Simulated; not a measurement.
Output of an unnamed-code run (abridged):

```
WARN basis.ecutwfc = 420 eV, the default
WARN dft: RAYON_NUM_THREADS=1 ignored (pool sized by the plan → 1); use --threads N
Pseudopotentials: kind: paw
Pseudopotential: Hg, paw, valence charge 20
Pseudopotential: Zr, paw, valence charge 12
Crystal: 2 atoms, lattice volume = 41.298 Å³
Basis set: ecut = 420 eV, 821 PW (Γ), exchange–correlation on 48×48×60 points (8 copies of the dense FFT grid, shifted against one another)
Bands: 20, of which v1, the nominal top of the filled ones, is band 16 counted from 1 (15 counted from 0)
Symmetry: 1 space group operations
Space group: P1 (ITA 1), of the structure as read, at distance tolerance 3.5e-5 Å
k-points: 226 of 448 (time reversal used)
PAW frozen core: Hg, regenerated for the run's functional, and the local potential with it
PAW frozen core: Zr, regenerated for the run's functional, and the local potential with it
Initial density: superposition of atomic densities (neutral atoms: chi_scale 0, normalization atom), corrected by the library's trained network
Initial wavefunctions: pseudopotential atomic-orbital guess
Eigensolver: davidson
Functional: x = pbesol(κ = 0.804, μ = 0.12345679012345678), c = pbesol(β = 0.046)
SCF iter   1: F=—  HF=-17797.277866 eV  |F-HF|=—  |Δ(HF+E_count)|=         —  Δρ=5.06e-3  dr2=8.22e-3  ethr=1.77e-3  ⟨swp⟩=4.1  Hψ=17381  notcnv=0
all-band conjugate gradients solve this SCF's bands
preconditioner: auto → Kerker (q_TF=auto, 2.615 Å⁻¹)
SCF iter   2: F=—  HF=-17797.276692 eV  |F-HF|=—  |Δ(HF+E_count)|=   1.17e-3  Δρ=2.53e-3  dr2=2.08e-3  ethr=2.57e-5  ⟨swp⟩=2.8  Hψ=8042  notcnv=0
SCF iter   3: F=—  HF=-17797.276100 eV  |F-HF|=—  |Δ(HF+E_count)|=   5.92e-4  Δρ=4.91e-4  dr2=9.07e-5  ethr=6.50e-6  ⟨swp⟩=2.0  Hψ=6220  notcnv=0
SCF iter   4: F=—  HF=-17797.276084 eV  |F-HF|=—  |Δ(HF+E_count)|=   1.54e-5  Δρ=1.17e-4  dr2=7.12e-6  ethr=2.83e-7  ⟨swp⟩=2.0  Hψ=5089  notcnv=0
SCF iter   5: F=—  HF=-17797.276083 eV  |F-HF|=—  |Δ(HF+E_count)|=   1.38e-6  Δρ=2.34e-5  dr2=3.56e-7  ethr=2.22e-8  ⟨swp⟩=2.4  Hψ=6165  notcnv=0
SCF iter   6: F=-17797.276083 eV  HF=-17797.276083 eV  |F-HF|=4.36e-9  |Δ(HF+E_count)|=   8.66e-8  Δρ=4.51e-6  dr2=1.14e-8  ethr=3.13e-10  ⟨swp⟩=4.1  Hψ=15627  notcnv=0
SCF 1 converged in 6 iterations: F = -17797.276083 eV  dr2 = 1.14e-8
SCF converged after 6 iterations
Free energy (F): -17797.276083 eV
Harris-Foulkes:  -17797.276083 eV  (|F-HF|=4.36e-9)
Internal energy: -17797.255464 eV  (E = F + TS)
E sigma→0 (E₀):  -17797.265774 eV
Entropy (-TS):   -0.020619 eV (-10.309 meV/atom)
Fermi energy:    16.812172 eV
--- Per-component energies (eV) ---
  E_band       = -424.534611
  E_kinetic    = 937.702443
  E_local      = -3069.450372  (includes V_loc(G=0)·N_el)
  E_nonlocal   = 154.686084
  E_hartree    = 1264.500241
  E_xc         = -381.359412
  E_vxc        = -454.693884  (∫ρ·V_xc dr)
  E_paw        = -12698.532742  (= ΣΔE_a)
  E_vpaw       = -521.779581  (= ΣTr[D̂ρ^β])
  E_aug_tail   = 0.000921  (compensation charges beyond the density's cutoff)
  E_ewald      = -4005.296999
  E_core_change = 0.494372  (= ΣΔE_core)
  E_smearing   = -0.020619  (= −TS)
  E_closure    = -0.000000  (closes the sum)
  Σ components = -17797.276083   (vs F -17797.276083, Δ=0.00e0)
--- Forces (eV/Å), atoms counted from 1 ---
  atom   1  Hg    -0.08983268    -0.03717609    -0.17077291
  atom   2  Zr     0.08983111     0.03717540     0.17079024
  max |Σ_I F_I| component: 1.73e-5 eV/Å
--- Stress (GPa, compression-positive) ---
       -1.303212       0.008443       0.076105
        0.008443      -1.303414       0.031531
        0.076105       0.031531       0.646897
  P = ⅓ Tr σ = -0.6532 GPa (-6.532 kbar)
  The stress holds the Pulay correction. Without it, at fixed plane waves, as pw.x and ABINIT print it: P = -0.6877 GPa
--- Band table (eV; the first three rows and the last of 226) ---
  k-point 0: bands = ["-98.6571", "-47.0150", "-46.9981", "-46.9979", "-32.0365", "-10.2086", "-9.7417", "-9.7415", "7.8841", "8.5288", "8.8736", "9.6965", "9.6977", "10.1274", "16.0072", "16.2845", "18.4656", "20.1392", "20.1416", "21.1144"]
  k-point 1: bands = ["-98.6571", "-47.0151", "-46.9981", "-46.9979", "-32.0360", "-10.2205", "-9.7420", "-9.7417", "8.0479", "8.5456", "9.0068", "9.7139", "9.7148", "10.1309", "15.6412", "15.9365", "18.3174", "19.7616", "19.7623", "21.0897"]
  k-point 2: bands = ["-98.6571", "-47.0153", "-46.9980", "-46.9979", "-32.0348", "-10.2471", "-9.7425", "-9.7423", "8.3810", "8.5840", "9.4908", "9.7537", "9.7541", "10.1386", "14.1429", "15.7808", "18.1947", "19.1183", "19.1202", "21.0344"]
  k-point 225: bands = ["-98.6560", "-47.0216", "-47.0214", "-47.0113", "-31.9188", "-10.2761", "-10.2758", "-10.1091", "8.7751", "9.1599", "9.1604", "9.9563", "10.7356", "14.0233", "14.7083", "14.7103", "16.9123", "19.5663", "22.5981", "23.0639"]
```

The structure:

```
CELL_PARAMETERS angstrom
      3.14700     0.00000     0.00000
      0.00000     3.14700     0.00000
      0.00000     0.00000     4.17000
ATOMIC_POSITIONS crystal
  Hg 0.00459 0.00190 0.00424
  Zr 0.49541 0.49810 0.49576
```

### Question
Write an input that gives this output.

### Answer
Other spellings and defaults could give the same log, and not every line can be read from it. The input that was run (DFT, PBEsol, plane waves, default PAW files made with PBE):

Input for the unnamed code:
```yaml
# ZrHg
crystal:
  lattice:
    - [3.147000, 0.000000, 0.000000]
    - [0.000000, 3.147000, 0.000000]
    - [0.000000, 0.000000, 4.170000]
  atoms:
    - { symbol: Hg, position: [0.004586, 0.001896, 0.004240] }
    - { symbol: Zr, position: [0.495414, 0.498104, 0.495760] }
kpoints:
  mp_grid: { grid: [8, 8, 7] }
hamiltonian:
  xc: pbesol
  pseudopotentials: { kind: paw }
scf:
  occupations: { method: fermi_dirac, width: 0.05 }
output:
  forces: true
  eigenvalues: true
  stress: true
```

The starting cell comes from a database of published, mostly measured structures (it also holds non-ambient and calculated ones), without a prior relaxation at this level. Its atoms were displaced at random from the sites of space group no. 123. Spin-orbit coupling is off. The unnamed code's pressure includes its estimate of the finite-basis (Pulay) stress.

The unnamed code is a quantum-chemistry and plane-wave program.
